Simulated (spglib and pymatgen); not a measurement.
## Na₂Cd₂O₃ structure problem

```cif
data_Cd4Na4O6
_chemical_formula_sum 'Na4 Cd4 O6'
_space_group_name_H-M_alt 'P21/c'
_space_group_IT_number 14
_space_group_name_Hall '-P 2ybc'
_cell_length_a 6.51493
_cell_length_b 5.95758
_cell_length_c 6.23333
_cell_angle_alpha 90.000
_cell_angle_beta 118.010
_cell_angle_gamma 90.000
loop_
_space_group_symop_operation_xyz
  'x, y, z'
  '-x, -y, -z'
  '-x, y+1/2, -z+1/2'
  'x, -y+1/2, z+1/2'
loop_
_atom_site_label
_atom_site_type_symbol
_atom_site_symmetry_multiplicity
_atom_site_Wyckoff_symbol
_atom_site_fract_x
_atom_site_fract_y
_atom_site_fract_z
_atom_site_occupancy
Na1 Na 4 e 0.09056 0.16380 0.37552 1
Cd1 Cd 4 e 0.34959 0.87396 0.10018 1
O1 O 2 a 0.00000 0.00000 0.00000 1
O2 O 4 e 0.68917 0.03831 0.27784 1
```

Question: With the formal charges Na +1, Cd +2, O -2, give the electrostatic site potentials and the Ewald energy per formula unit.

Answer: Ewald energy -115.13 eV per Na2Cd2O3 (-11108 kJ/mol). Potentials: Na (4e) -12.42 V, Cd (4e) -20.33 V, O (2a) 19.97 V, O (4e) 21.04 V (zero of potential: the cell average). This is the point-charge term alone, without repulsion, polarisation or covalency.

The structure is the DFT-relaxed one (GGA, GGA+U or r2SCAN) of Materials Project entry mp-761024. Worked out with spglib and pymatgen to 0.01 Å.
